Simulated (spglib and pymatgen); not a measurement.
MnCoGe: one structure

The cell below is in an arbitrary setting: basis, origin, orientation and order of atoms are not standard.

```
MnCoGe
1.0
    2.04557    -3.54303     5.14388
    4.09114     0.00000     5.14388
   -6.13671     3.54303     0.00000
Co Ge Mn
4 4 4
Cartesian
 -4.09284   1.22692   4.17683
 -2.04723   0.04588   6.74877
  2.04391   0.04588   6.74877
 -0.00170   1.22692   4.17683
 -2.04723   0.04588   4.17683
  2.04387  -2.31611   6.74877
 -0.00170   1.22692   6.74877
  2.04391   0.04588   4.17683
 -0.00168  -1.13512   5.46280
 -0.00168  -1.13512   2.89086
 -2.04725   2.40791   2.89086
 -2.04725   2.40791   5.46280
```

Problem. Find the space group, the conventional cell and the occupied Wyckoff positions.

Solution. Hexagonal, point group 6/mmm, Pearson symbol hP6; the primitive cell holds 6 atoms. Sites, in one of the equivalent choices of origin:

Space group P6₃/mmc (No. 194); a = 4.091 Å, b = 4.091 Å, c = 5.144 Å, α = 90.00°, β = 90.00°, γ = 120.00°

```
atom  site  symmetry       x       y       z
----  ----  --------  ------  ------  ------
Mn      2a      -3m.  0.0000  0.0000  0.0000
Co      2d      -6m2  0.6667  0.3333  0.2500
Ge      2c      -6m2  0.3333  0.6667  0.2500
```

Coordinates from mp-20565 of the Materials Project (computed, not measured). Analysis: spglib and pymatgen, 0.01 Å.
